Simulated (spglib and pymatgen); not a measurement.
This cell was written in a non-standard basis with a shifted origin.

```
CELL_PARAMETERS angstrom
      2.95644    -3.42436    -7.06041
      5.28855     0.00000     0.00000
      4.64885    -7.89488     0.00000
ATOMIC_POSITIONS crystal
  Dy 0.15476 0.01681 0.05105
  Dy 0.18556 0.31681 0.55745
  O  0.50216 0.50701 0.38095
  O  0.08236 0.85621 0.38055
  O  0.91776 0.62151 0.71225
  O  0.25796 0.47741 0.22795
  O  0.41776 0.94921 0.49915
  O  0.95286 0.14451 0.57235
  O  0.38746 0.18911 0.03615
  O  0.06566 0.96271 0.86465
  O  0.60006 0.33671 0.07375
  O  0.83816 0.82661 0.22755
  O  0.27466 0.37091 0.74385
  O  0.92256 0.38441 0.10935
  O  0.42256 0.71211 0.89625
  O  0.74026 0.99691 0.53475
  S  0.41986 0.42401 0.05815
  S  0.92046 0.90961 0.55035
  Te 0.50746 0.54081 0.57715
  Te 0.83286 0.79281 0.03135
  Zn 0.67016 0.16681 0.30425
```

### Question
What is the symmetry of this crystal? Give space group, standard cell and sites.

### Answer
Triclinic, point group -1, Pearson symbol aP21; the primitive cell holds 21 atoms. Sites, in one of the equivalent choices of origin:

Space group P-1 (No. 2); a = 5.289 Å, b = 7.921 Å, c = 8.186 Å, α = 63.90°, β = 73.45°, γ = 85.37°

```csv
atom,site,symmetry,x,y,z
Dy,2i,1,0.0814,0.2532,0.0154
Zn,1b,-1,0.0000,0.0000,0.5000
Te,2i,1,0.5158,0.2729,0.3373
S,2i,1,0.2392,0.7539,0.2497
O,2i,1,0.1103,0.5920,0.2524
O,2i,1,0.1307,0.7695,0.4299
O,2i,1,0.5285,0.7319,0.2173
O,2i,1,0.1779,0.9237,0.0878
O,2i,1,0.7518,0.4396,0.1045
O,2i,1,0.2751,0.1949,0.2476
O,2i,1,0.7511,0.0767,0.3320
```

Structure: Materials Project mp-1190527, relaxed with DFT. By spglib and pymatgen, symprec 0.01 Å.
